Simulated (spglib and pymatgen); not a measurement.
## ZnPPt5 in P4/mmm

Space group P4/mmm (No. 123); a = 3.8923 Å, b = 3.8923 Å, c = 6.9438 Å, α = 90.00°, β = 90.00°, γ = 90.00°

```json
[
 {"atom": "Zn", "site": "1c", "symmetry": "4/mmm", "x": "0.5000", "y": "0.5000", "z": "0.0000"},
 {"atom": "P", "site": "1b", "symmetry": "4/mmm", "x": "0.0000", "y": "0.0000", "z": "0.5000"},
 {"atom": "Pt", "site": "4i", "symmetry": "2mm.", "x": "0.0000", "y": "0.5000", "z": "0.2908"},
 {"atom": "Pt", "site": "1a", "symmetry": "4/mmm", "x": "0.0000", "y": "0.0000", "z": "0.0000"}
]
```

Q: Decompose the zone-centre vibrations into irreducible representations and say which are IR or Raman active.

A: Point group 4/mmm, 7 atoms in the primitive cell, 21 modes. Γ = A1g + B1g + 2Eg + 4A2u + B2u + 5Eu. Acoustic: A2u + Eu. IR active: 3A2u + 4Eu. Raman active: A1g + B1g + 2Eg. Silent: B2u. (Labels as in phonopy's character tables, standard setting.)

Structure: Materials Project mp-1025272, relaxed with DFT. By spglib and pymatgen, symprec 0.01 Å.
